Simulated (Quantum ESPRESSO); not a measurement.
## K3ScBr6 (changed cell): field gradients at the nuclei

```
CELL_PARAMETERS angstrom
      0.00000     5.75541     5.58446
      5.75541     0.00000     5.58446
      5.75541     5.75541     0.00000
ATOMIC_POSITIONS crystal
  K  0.75000 0.75000 0.75000
  K  0.25000 0.25000 0.25000
  K  0.50000 0.50000 0.50000
  Sc 0.00000 0.00000 0.00000
  Br 0.76944 0.23056 0.23056
  Br 0.23056 0.76944 0.76944
  Br 0.23056 0.76944 0.23056
  Br 0.76944 0.23056 0.76944
  Br 0.23281 0.23281 0.76719
  Br 0.76719 0.76719 0.23281
```
The cell was made here from a computed Materials Project entry: strained by -2 % along the cube axis and by +1 % across it, atoms relaxed (PBE without dispersion, pw.x of a modified build of Quantum ESPRESSO, symmetry kept). The parent is K3ScBr6 in Fm-3m; whether this form has been observed was not checked. Stability against distortions was not tested. The run has no spin polarisation.

Computed: field gradients by a PBE PAW density (pw.x of Quantum ESPRESSO, JTH datasets) with the all-electron reconstruction of Petrilli and co-workers, 20 Ha, k-mesh 4×4×4 through Γ.

```
site                    site symmetry  Vzz (10²¹ V/m²)   η_Q       ∣C_Q∣ (MHz)
----------------------  -------------  ---------------  ----  ----------------
K1 (atoms 1, 2)                  -4m2        under 0.2     –  under 0.27 (³⁹K)
K2 (atom 3)                     4/mmm            -0.74  0.00        1.05 (³⁹K)
Sc (atom 4)                     4/mmm            -1.08  0.00       5.77 (⁴⁵Sc)
Br1 (atoms 5, 6, 7, 8)            m2m            10.39  0.12       78.6 (⁷⁹Br)
Br2 (atoms 9, 10)                 4mm             9.13  0.00       69.1 (⁷⁹Br)
```

Quadrupole moments taken as inputs (sizes, barn, from the tables of PySCF and pymatgen): ³⁹K 0.0585, ⁴⁵Sc 0.22, ⁷⁹Br 0.313.

Principal values are ordered |Vxx| ≤ |Vyy| ≤ |Vzz|, η = (Vxx − Vyy)/Vzz, and C_Q = eQVzz/h is given by its size. Cores are frozen. Against all-electron runs on small test molecules, this scheme's |Vzz| missed by +10 % on K, −11 % on Sc, −5 % on Br.
